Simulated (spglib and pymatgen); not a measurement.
```cif
data_Au4Nd4Sb4
_chemical_formula_sum 'Nd4 Sb4 Au4'
_space_group_name_H-M_alt 'P63/mmc'
_space_group_IT_number 194
_space_group_name_Hall '-P 6c 2c'
_cell_length_a 4.62033
_cell_length_b 4.62033
_cell_length_c 16.85175
_cell_angle_alpha 90.000
_cell_angle_beta 90.000
_cell_angle_gamma 120.000
loop_
_atom_site_label
_atom_site_type_symbol
_atom_site_symmetry_multiplicity
_atom_site_Wyckoff_symbol
_atom_site_fract_x
_atom_site_fract_y
_atom_site_fract_z
_atom_site_occupancy
Nd1 Nd 2 a 0.00000 0.00000 0.00000 1
Nd2 Nd 2 b 0.00000 0.00000 0.25000 1
Sb1 Sb 4 f 0.33333 0.66667 0.11019 1
Au1 Au 4 f 0.66667 0.33333 0.16163 1
```

Problem. Compute the powder pattern for Cu Kα radiation (λ = 1.54184 Å).

Solution. Simulated powder pattern, Cu Kα, λ = 1.54184 Å (kinematic, ideal powder, no thermal factors, no anomalous dispersion; the 30 strongest lines at most, above 1 %, up to 2θ = 90°):

```csv
2θ (°),I/Imax (%),hkl
10.50,12,(0002)
21.09,5.0,(0004)
22.84,19,(1 0 -1 1)
27.37,12,(1 0 -1 3)
30.82,100,(1 0 -1 4)
31.86,3.8,(0006)
34.80,17,(1 0 -1 5)
38.99,84,(1 1 -2 0)
39.19,3.3,(1 0 -1 6)
40.49,3.1,(1 1 -2 2)
42.94,3.2,(0008)
43.89,30,(1 0 -1 7)
44.74,4.3,(1 1 -2 4)
45.67,3.2,(2 0 -2 1)
48.86,6.5,(1 0 -1 8)
50.50,25,(2 0 -2 4)
51.20,6.3,(1 1 -2 6)
53.24,5.3,(2 0 -2 5)
59.38,7.1,(1 1 -2 8)
60.14,12,(2 0 -2 7)
64.20,2.8,(2 0 -2 8)
65.21,13,(1 0 -1 11)
65.58,23,(2 1 -3 4)
67.93,5.3,(2 1 -3 5)
70.62,15,(3 0 -3 0)
74.02,13,(2 1 -3 7)
77.73,3.3,(2 1 -3 8)
78.66,7.6,(2 0 -2 11)
79.95,7.6,(1 1 -2 12)
83.74,9.5,(2 2 -4 0)
```

Structure: Materials Project mp-1095305, relaxed with DFT. By spglib and pymatgen, symprec 0.01 Å.
